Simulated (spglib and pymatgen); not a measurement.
Total pair distribution g(r) of the ideal crystal, all pairs weighted alike, broadened by a Gaussian of σ = 0.08 Å:

(r (Å), g(r)): (1.9, 0.00); (2.0, 0.07); (2.1, 0.80); (2.2, 2.79); (2.3, 4.42); (2.4, 2.29); (2.5, 0.28); (2.6, 0.01); (2.7, 0.00); (2.8, 0.00); (2.9, 0.00); (3.0, 0.00); (3.1, 0.00); (3.2, 0.00); (3.3, 0.00); (3.4, 0.07); (3.5, 0.48); (3.6, 2.26); (3.7, 4.83); (3.8, 3.74); (3.9, 1.08); (4.0, 0.10); (4.1, 0.12); (4.2, 1.20); (4.3, 3.14); (4.4, 2.74); (4.5, 1.22); (4.6, 0.34); (4.7, 0.04); (4.8, 0.00); (4.9, 0.01); (5.0, 0.14); (5.1, 0.52); (5.2, 0.98); (5.3, 1.00); (5.4, 0.55); (5.5, 0.26); (5.6, 0.95); (5.7, 1.72); (5.8, 1.55); (5.9, 0.61); (6.0, 0.07)

**Question.** Pick the candidate that matches the pair distribution.
(A) Ag2S, Cmc2₁ (No. 36), a = 4.7801 Å, b = 7.0640 Å, c = 7.5894 Å, α = β = γ = 90.00°
(B) Ga2S3, Imm2 (No. 44), a = 3.6727 Å, b = 11.1412 Å, c = 5.3461 Å, α = β = γ = 90.00°
(C) Ga2Se3, Imm2 (No. 44), a = 3.8575 Å, b = 11.6674 Å, c = 5.6235 Å, α = β = γ = 90.00°
(D) GaAg3, P-6m2 (No. 187), a = b = 2.9379 Å, c = 9.1161 Å, α = β = 90.00°, γ = 120.00°

**Answer.** B, Ga2S3, Imm2 (No. 44), a = 3.6727 Å, b = 11.1412 Å, c = 5.3461 Å, α = β = γ = 90.00°

Other candidates: Ga2Se3, DFT-relaxed, Materials Project mp-1224809; GaAg3, DFT-relaxed, Materials Project mp-1224795; Ag2S, DFT-relaxed, Materials Project mp-32669.

Structure: Materials Project mp-1224796, relaxed with DFT. (spglib and pymatgen; tolerance 0.01 Å.)
